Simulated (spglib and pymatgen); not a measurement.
Data:

```yaml
crystal:
  lattice:
    - [3.59873, 0.00000, 0.00000]
    - [0.00000, 6.90471, 0.00000]
    - [0.00000, 0.00000, 6.11652]
  atoms:
    - { symbol: Mn, position: [0.00000, 0.81609, 0.64072] }
    - { symbol: Mn, position: [0.00000, 0.18391, 0.14072] }
    - { symbol: Mn, position: [0.50000, 0.08126, 0.47439] }
    - { symbol: Mn, position: [0.50000, 0.91874, 0.97439] }
    - { symbol: Mn, position: [0.00000, 0.42092, 0.52904] }
    - { symbol: Mn, position: [0.00000, 0.57908, 0.02904] }
    - { symbol: Ni, position: [0.50000, 0.68439, 0.35757] }
    - { symbol: Ni, position: [0.50000, 0.31561, 0.85757] }
    - { symbol: P, position: [0.50000, 0.62243, 0.73556] }
    - { symbol: P, position: [0.50000, 0.37757, 0.23556] }
    - { symbol: P, position: [0.00000, 0.87146, 0.26274] }
    - { symbol: P, position: [0.00000, 0.12854, 0.76274] }
```

Problem. Find the space group, the conventional cell and the occupied Wyckoff positions.

Solution. Orthorhombic, point group mm2, Pearson symbol oP12; the primitive cell holds 12 atoms. Sites, in one of the equivalent choices of origin:

Space group Pmc2₁ (No. 26); a = 3.5987 Å, b = 6.9047 Å, c = 6.1165 Å, α = 90.00°, β = 90.00°, γ = 90.00°

```
atom  site  symmetry       x       y       z
----  ----  --------  ------  ------  ------
Mn      2a       m..  0.0000  0.1839  0.1407
Mn      2b       m..  0.5000  0.0813  0.4744
Mn      2a       m..  0.0000  0.5791  0.0290
Ni      2b       m..  0.5000  0.6844  0.3576
P       2b       m..  0.5000  0.3776  0.2356
P       2a       m..  0.0000  0.1285  0.7627
```

Structure: Materials Project mp-1221804, relaxed with DFT. Worked out with spglib and pymatgen to 0.01 Å.
